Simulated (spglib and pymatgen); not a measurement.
# Ba(ZnAs)2 structure problem

This cell was written in a non-standard basis with a shifted origin.

```yaml
crystal:
  lattice:
    - [-13.53695, -7.01477, -2.37133]
    - [-11.23612, 1.10423, 3.09136]
    - [-10.38921, 3.26871, -0.48234]
  atoms:
    - { symbol: As, position: [0.98084, 0.21135, 0.18829] }
    - { symbol: As, position: [0.65134, 0.04085, 0.80629] }
    - { symbol: As, position: [0.60760, 0.58459, 0.98859] }
    - { symbol: As, position: [0.15134, 0.54085, 0.98859] }
    - { symbol: As, position: [0.10760, 0.08459, 0.80629] }
    - { symbol: As, position: [0.27810, 0.41409, 0.60659] }
    - { symbol: As, position: [0.77810, 0.91409, 0.18829] }
    - { symbol: As, position: [0.48084, 0.71135, 0.60659] }
    - { symbol: Ba, position: [0.88232, 0.80987, 0.47436] }
    - { symbol: Ba, position: [0.37662, 0.81557, 0.32052] }
    - { symbol: Ba, position: [0.87662, 0.31557, 0.47436] }
    - { symbol: Ba, position: [0.38232, 0.30987, 0.32052] }
    - { symbol: Zn, position: [0.72921, 0.46298, 0.19779] }
    - { symbol: Zn, position: [0.08240, 0.60979, 0.76503] }
    - { symbol: Zn, position: [0.67654, 0.51565, 0.76503] }
    - { symbol: Zn, position: [0.58240, 0.10979, 0.02985] }
    - { symbol: Zn, position: [0.22921, 0.96298, 0.59709] }
    - { symbol: Zn, position: [0.17654, 0.01565, 0.02985] }
    - { symbol: Zn, position: [0.02973, 0.66246, 0.19779] }
    - { symbol: Zn, position: [0.52973, 0.16246, 0.59709] }
```

Problem. Find the space group, the conventional cell and the occupied Wyckoff positions.

Solution. Orthorhombic, point group mmm, Pearson symbol oP20; the primitive cell holds 20 atoms. Sites, in one of the equivalent choices of origin:

Space group Pnma (No. 62); a = 10.0525 Å, b = 4.2630 Å, c = 10.9020 Å, α = 90.00°, β = 90.00°, γ = 90.00°

```tsv
atom	site	symmetry	x	y	z
Ba	4c	.m.	0.2471	0.2500	0.1731
Zn	4c	.m.	0.0997	0.2500	0.4497
Zn	4c	.m.	0.0471	0.2500	0.8824
As	4c	.m.	0.3514	0.2500	0.4591
As	4c	.m.	0.0219	0.7500	0.3412
```

The structure is the DFT-relaxed one (GGA, GGA+U or r2SCAN) of Materials Project entry mp-7427. (spglib and pymatgen; tolerance 0.01 Å.)
